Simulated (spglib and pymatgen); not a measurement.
```yaml
crystal:
  lattice:
    - [6.33307, -1.87660, 0.00000]
    - [6.33307, 1.87660, 0.00000]
    - [-2.88849, 0.00000, 11.11741]
  atoms:
    - { symbol: Er, position: [0.00000, 0.00000, 0.00000] }
    - { symbol: Er, position: [0.88858, 0.88858, 0.57852] }
    - { symbol: Er, position: [0.11142, 0.11142, 0.42148] }
    - { symbol: Er, position: [0.69989, 0.69989, 0.81245] }
    - { symbol: Er, position: [0.30011, 0.30011, 0.18755] }
    - { symbol: S, position: [0.50000, 0.50000, 0.50000] }
    - { symbol: S, position: [0.34113, 0.34113, 0.94867] }
    - { symbol: S, position: [0.65887, 0.65887, 0.05133] }
    - { symbol: S, position: [0.04120, 0.04120, 0.78522] }
    - { symbol: S, position: [0.95880, 0.95880, 0.21478] }
    - { symbol: S, position: [0.74104, 0.74104, 0.35296] }
    - { symbol: S, position: [0.25896, 0.25896, 0.64704] }
```

### Question
Determine the space group and list the independent atoms.

### Answer
Monoclinic, point group 2/m, Pearson symbol mS24; the primitive cell holds 12 atoms. Sites, in one of the equivalent choices of origin:

Space group C2/m (No. 12); a = 12.666 Å, b = 3.753 Å, c = 11.487 Å, α = 90.00°, β = 104.56°, γ = 90.00°

| atom | site | symmetry | x | y | z |
|---|---|---|---|---|---|
| Er | 2a | 2/m | 0.0000 | 0.0000 | 0.0000 |
| Er | 4i | m | 0.1114 | 0.0000 | 0.4215 |
| Er | 4i | m | 0.3001 | 0.0000 | 0.1876 |
| S | 2d | 2/m | 0.0000 | 0.5000 | 0.5000 |
| S | 4i | m | 0.1589 | 0.5000 | 0.0513 |
| S | 4i | m | 0.0412 | 0.0000 | 0.7852 |
| S | 4i | m | 0.2590 | 0.0000 | 0.6470 |

Coordinates from mp-1095508 of the Materials Project (computed, not measured). Worked out with spglib and pymatgen to 0.01 Å.
